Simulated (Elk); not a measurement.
Elk run on Y (P-3m1, 2 atoms in the cell): self-consistent single point.

Computed with PBE, all-electron FP-LAPW, Elk's shipped species files, APW+lo basis with extra local orbitals in Elk.

```yaml
crystal:
  lattice:
    - [1.81953, -3.15151, 0.00000]
    - [1.81953, 3.15151, 0.00000]
    - [0.00000, 0.00000, 5.71281]
  atoms:
    - { symbol: Y, position: [0.33333, 0.66667, 0.25875] }
    - { symbol: Y, position: [0.66667, 0.33333, 0.75000] }
```

Reference input (self-consistent single point, DFT, PBE, all-electron FP-LAPW, Elk's shipped species files, APW+lo basis with extra local orbitals): xctype = 20; rgkmax = 8; stype = 3; swidth = 0.00367493 Ha; ngridk = 4 4 2; gmaxvr = 16 1/bohr; nxlo = 2; lorbcnd = true; lmaxi = 2. This run's input differs from it in these lines:

```diff
@@ -17,2 +17,5 @@
   .true.
+
+rmtall
+  1.6
```

Output, abridged:

```
│ Self-consistent loop started │
│ Loop number : 1 │
 total energy                :     -6773.16339093
│ Loop number : 2 │
 total energy                :     -6773.18860553
RMS change in Kohn-Sham potential (target) :   0.1019008482     (  0.1000000000E-05)
Absolute change in total energy (target)   :   0.2521460147E-01 (  0.1000000000E-03)
│ Loop number : 3 │
 total energy                :     -6773.18307513
RMS change in Kohn-Sham potential (target) :   0.9664873535E-01 (  0.1000000000E-05)
Absolute change in total energy (target)   :   0.7732447966E-03 (  0.1000000000E-03)
│ Loop number : 4 │
   [... lines left out ...]
Absolute change in total energy (target)   :   0.4343258191     (  0.1000000000E-03)
│ Loop number : 198 │
 total energy                :     -6772.58327278
RMS change in Kohn-Sham potential (target) :   0.1714888660E-01 (  0.1000000000E-05)
Absolute change in total energy (target)   :   0.3319591290     (  0.1000000000E-03)
│ Loop number : 199 │
 total energy                :     -6773.04708211
RMS change in Kohn-Sham potential (target) :   0.2466499725E-01 (  0.1000000000E-05)
Absolute change in total energy (target)   :   0.5467991120     (  0.1000000000E-03)
│ Loop number : 200 │
Reached self-consistent loops maximum

Energies :
 Fermi                       :     0.327919105514
 total energy                :     -6772.95499218

Density of states at Fermi energy :    118.0873434
 (states/Hartree/unit cell)

Estimated indirect band gap :   0.2393828622E-02
 from k-point      7 to k-point      7
Estimated direct band gap   :   0.2393828622E-02
 at k-point      7

Charges :
 core                        :    56.00000000
 valence                     :    22.00000000
 interstitial                :    10.41727482
 muffin-tins (core leakage)
  species :    1 (Y)
   atom    1                 :    33.79136259     (  0.6704543288E-02)
   atom    2                 :    33.79136259     (  0.6704543288E-02)
 total in muffin-tins        :    67.58272518
 total calculated charge     :    77.98450516
 total charge                :    78.00000000
 error                       :   0.1549484120E-01

│ Self-consistent loop stopped │
```

The run ended unconverged after 200 iterations. 

The starting cell has typed, rounded lattice constants, without a prior relaxation at this level. Its lattice was rescaled by up to half a per cent. One atom was moved a little off its site on purpose. Values depend on the basis (sphere radii, cutoffs, local orbitals), which need not be converged.

Cost on one core of a shared machine: roughly 10 min.
